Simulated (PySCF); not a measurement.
Gas-phase reaction: GaCl + 3 HCl = GaH3 + 4 Cl

Energies from PySCF, thermal terms from the rigid-rotor harmonic-oscillator model, ideal gas at 1 bar. † marks an energy on the PBE0/def2-TZVP geometry and frequencies; other levels use their own. CCSD(T) freezes the core. 6-31G* has spherical d functions here. Open shells (unrestricted): Cl (multiplicity 2); the rest are closed-shell singlets. Spin-orbit splitting is ignored; it lowers the true energy and changes the entropy of Cl. Ga: all electrons, no relativistic terms. GaH3: computed as isolated molecules; such fragments, hydroxides, amides, oligomers or adducts are transient or little studied in the gas. CCSD(T) isn't extrapolated to the basis-set limit.

PBE/def2-SVP gives ΔH°(298 K) = 986 kJ.

**Question.** What do CCSD(T)/def2-SVP†, HF/6-31G*, BLYP/def2-TZVP† give?

**Answer.** CCSD(T)/def2-SVP†: 866 kJ; HF/6-31G*: 599 kJ; BLYP/def2-TZVP†: 957 kJ. For scale, ΔH°(298 K) is 986 kJ at this level, 979 kJ at ωB97M-V/def2-TZVP†, and runs from 599 to 1128 kJ over the 20 levels computed († marks an energy on the PBE0/def2-TZVP geometry).
